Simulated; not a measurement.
# YGeB in the AlB2 type: lattice stability ahead of a resistivity run, part 3 of 3

Question: is the lattice of YGeB in the AlB2 type stable, and if so, what are its coupling constant and resistivity?

DFT PBE, scalar-relativistic, plane waves, PAW; PAW set soft_1.

So far, lowest on path (cm⁻¹): step 6 (phonons: q 2×2×2, k 6×6×4) -154; step 7 (k-mesh 9×9×6, q mesh 3×3×2) -117. The relaxed cell has a = 3.645, c = 4.148 Å (conventional setting).

The structure was built from a prototype and need not be the compound's stable phase.

**8. Electron–phonon run: q 3×3×2, k 9×9×6, scattering 12×12×8**

Phonons, couplings and the Boltzmann equation in one run.

File input.yaml:

```yaml
crystal:
  lattice:
    - [3.6450578265, 0.0, 0.0]
    - [-1.8225289133, 3.156712676, 0.0]
    - [0.0, 0.0, 4.148147443]
  atoms:
    - { symbol: "Y", position: [0.0, 0.0, 0.0] }
    - { symbol: B, position: [0.3333333333, 0.6666666667, 0.5] }
    - { symbol: Ge, position: [0.6666666667, 0.3333333333, 0.5] }
kpoints:
  mp_grid: { grid: [9, 9, 6] }
hamiltonian:
  xc: pbe
  pseudopotentials: { kind: paw, paw: { folder: soft_1 } }
scf:
  occupations: { method: methfessel_paxton, width: 0.2 }
output:
  eigenvalues: true
phonons:
  method: dfpt
  qmesh: [3, 3, 2]
  temperatures: { t_max: 1000, t_step: 50 }
  qpath:
    path:
      - [[0.0, 0.0, 0.0], [0.5, 0.0, 0.0], [0.33333333, 0.33333333, 0.0], [0.0, 0.0, 0.0], [0.0, 0.0, 0.5], [0.5, 0.0, 0.5], [0.33333333, 0.33333333, 0.5], [0.0, 0.0, 0.5]]
      - [[0.5, 0.0, 0.5], [0.5, 0.0, 0.0]]
      - [[0.33333333, 0.33333333, 0.5], [0.33333333, 0.33333333, 0.0]]
    npoints: 10
  electrical_resistivity:
    mesh: [12, 12, 8]
    temperatures: [20.0, 50.0, 77.0, 100.0, 150.0, 200.0, 300.0, 400.0, 600.0, 800.0]
```

Run with:

```sh
$ dft run input.yaml --threads 4 --pin off --max-ram 12288MiB --backend cpu --events-out ev --progress --plain --runs-dir out
```

Log:

```text
[the first part of the log is left out]
  E_xc         = -284.844191
  E_vxc        = -311.842238  (∫ρ·V_xc dr)
  E_paw        = -4909.141954  (= ΣΔE_a)
  E_vpaw       = -335.721239  (= ΣTr[D̂ρ^β])
  E_aug_tail   = 0.000048  (compensation charges beyond the density's cutoff)
  E_ewald      = -2429.157481
  E_smearing   = -0.000322  (= −TS)
  E_closure    = -0.000000  (closes the sum)
  Σ components = -8301.041422   (vs F -8301.041422, Δ=0.00e0)
--- Band table (eV; the first three rows and the last of 48) ---
  k-point 0: bands = ["-29.4028", "-11.9032", "-11.9032", "-11.8617", "-11.8426", "-11.8426", "-9.6073", "-9.2253", "-9.2253", "0.2081", "10.1247", "10.6998", "10.6998", "11.4712", "14.2721", "15.9365", "15.9365", "16.3700"]
  k-point 1: bands = ["-29.4015", "-11.9023", "-11.9023", "-11.8607", "-11.8442", "-11.8442", "-9.6535", "-9.2223", "-9.2223", "0.4288", "8.9053", "10.8449", "10.8449", "12.6198", "14.4153", "14.8118", "14.8118", "16.1122"]
  k-point 2: bands = ["-29.3990", "-11.9003", "-11.9003", "-11.8587", "-11.8476", "-11.8476", "-9.7435", "-9.2164", "-9.2164", "0.9247", "7.4938", "11.1973", "11.1973", "13.9341", "13.9341", "14.0465", "14.7886", "15.1158"]
  k-point 47: bands = ["-29.3550", "-11.8883", "-11.8869", "-11.8697", "-11.8465", "-11.8428", "-9.6155", "-9.5216", "-9.4794", "3.2595", "4.6532", "7.8225", "10.4561", "10.8526", "16.1859", "17.0530", "17.5023", "17.5929"]
--- Phonons (Γ-DFPT): 6 representative perturbations + reference (Σ response iterations 24) ---
  ASR residual: 3.835e-5 → 0.000e0 eV/Å²; symmetrization residual: 3.308e-7 eV/Å²
  ASR residual per site (eV/Å²): 3.68e-5 3.84e-5 6.35e-6
  Γ frequencies (cm⁻¹): -117.25 0.00 0.00 0.00 196.61 196.61 240.09 586.44 586.44
--- Phonons (arbitrary-q DFPT): 6 irreducible q on the 3×3×2 mesh ---
  q = [0.0000, 0.0000, 0.0000] (star 1, of the zone-centre solve; hermiticity 4.32e-8, symmetrization 5.97e-11): -117.25 0.00 0.00 0.00 196.61 196.61 240.09 586.44 586.44
  q = [0.0000, 0.0000, -0.5000] (star 1, 6 solved perturbations in 444 linear systems a pass and spin channel, the states on 100 of 486 k-point pairs; hermiticity 3.78e-8, symmetrization 4.93e-10): 142.38 142.38 144.41 144.41 152.98 153.93 218.41 589.74 589.74
  q = [0.0000, 0.3333, 0.0000] (star 6, 9 solved perturbations on 180 of 486 k-point pairs; hermiticity 4.17e-8, symmetrization 9.93e-11): 94.33 110.09 153.21 163.98 196.91 224.91 241.16 575.39 595.49
  q = [0.0000, 0.3333, -0.5000] (star 6, 9 solved perturbations on 180 of 486 k-point pairs; hermiticity 3.69e-8, symmetrization 1.10e-10): 119.86 145.26 159.83 167.53 203.22 243.70 247.03 583.11 585.08
  q = [0.3333, 0.3333, 0.0000] (star 2, 6 solved perturbations in 768 linear systems a pass and spin channel, the states on 180 of 486 k-point pairs; hermiticity 9.05e-9, symmetrization 2.44e-9): 151.58 162.34 173.29 182.44 208.19 210.17 262.07 552.04 613.34
  q = [0.3333, 0.3333, -0.5000] (star 2, 6 solved perturbations in 768 linear systems a pass and spin channel, the states on 180 of 486 k-point pairs; hermiticity 2.51e-8, symmetrization 5.23e-10): 122.18 133.69 167.58 215.54 240.79 246.78 284.66 529.27 607.91
  sum rule: each row above includes the acoustic sum rule's correction from the zone centre's row sums; it moved no ω² by more than (0.98 cm⁻¹)²
  mesh force constants: q→R imaginary residual 0.00e0; ASR residual 3.835e-5 → 0.000e0 eV/Å²; symmetrization residual 1.066e-14 eV/Å²
  interpolated dispersion: 93 rows × 9 modes
  density of states and harmonic sums: on the 21×21×16 q-mesh, interpolated from the force constants of a 3×3×2 supercell (no non-analytic term)
  largest difference from the sums on the solved wave vectors: F 4.13e-2 eV, S 5.73e-5 and C_V 1.61e-5 eV/K
  zero-point energy: 0.148844 eV/cell   skipped modes (ω ≤ 0): 27, of them read as no rigid motion or as one in doubt: 24 (3.642e-2 modes/cell left out, lowest -117.25 cm⁻¹)   left out of the sums: 4.09e-3 of the cell's modes: C_V's classical limit lies that fraction below 3 k_B per atom; for a crystal, a wire or a layer, F and S can be off by more, and a phonons.interpolated_qmesh denser along its periods is the remedy for the sampling
Error: electrical resistivity: the mode of lowest frequency at the wavevector [0.0000, 0.0000, 0.0000] is imaginary, -117.25 cm⁻¹ (written negative): the force constants describe an unstable lattice; relax the structure, enlarge phonons.supercell (under dfpt, kpoints.mp_grid), or, with a block electrical_resistivity or superconductivity, name a file of force constants under which the crystal is stable (phonons.electron_phonon_force_constants)
The harmonic force constants that this run solved are whole in <dir>
```

It took 3.1 min on 4 threads of Arm Neoverse V1, shared host; peak memory 0.74 GiB.

The run ended with an error.

The program's message: “electrical resistivity: the mode of lowest frequency at the wavevector [0.0000, 0.0000, 0.0000] is imaginary, -117.25 cm⁻¹ (written negative): the force constants describe an unstable lattice; relax t …”

The run stops because a mode is imaginary on the scattering mesh, where no scattering rate is defined; denser k meshes, other smearings and, between solved wavevectors, finer q meshes show whether the instability is real.

**9. Outcome**

```yaml
phonon_run_of_the_rows_without_a_label_of_their_own: PBE, q 3×3×2, k 9×9×6
softest_mode_on_the_q_mesh: -117 cm⁻¹ at q = (0, 0, 0)
highest_frequency_solved_or_plainly_interpolated: 613 cm⁻¹
```

What this shows: The lattice is dynamically unstable at this level: a mode at q = (0, 0, 0) is imaginary, 117i cm⁻¹, so no harmonic coupling constant or resistivity is defined for this structure. These meshes are coarse, and single modes of a metal can move by tens of cm⁻¹ with the k mesh. The phonon runs are not spin-polarised. The structure was built by hand as an ordered model, and its stability against other phases was not tested.

[Logs are printed without paths, hosts, clocks, repeated set-up lines and the standing remarks that a program may print on its own settings, such as how far it seeks lower states.]

[Hosts, paths, dates, database ids (printed as entryN), source tags and the programs' standing remarks are cut or masked in the printed files.]
